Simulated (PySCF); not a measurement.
Ligands exchanged one at a time, Sn Br-C2H5. Gas-phase values, no solvent. One relaxed conformer stands for each flexible species; it need not be the lowest. Strings in code marks are SMILES.

The numbers are results of B3LYP-D3(BJ)/def2-TZVP // B3LYP-D3(BJ)/def2-SVP (PySCF 2.14.0), not measurements. B3LYP has the VWN-RPA correlation part, as in Gaussian. 

```tsv
species	HOMO–LUMO gap (eV)	HOMO (eV)
0 of 4 Br replaced by C2H5 (`[Br][Sn]([Br])([Br])[Br]`)	4.55	-8.64
1 of 4 Br replaced by C2H5 (`[Br][Sn]([CH2]C)([Br])[Br]` (C–C–Sn–Br torsion 60°))	5.16	-8.11
2 of 4 Br replaced by C2H5	5.81	-7.47
4 of 4 Br replaced by C2H5	7.02	-6.77
```
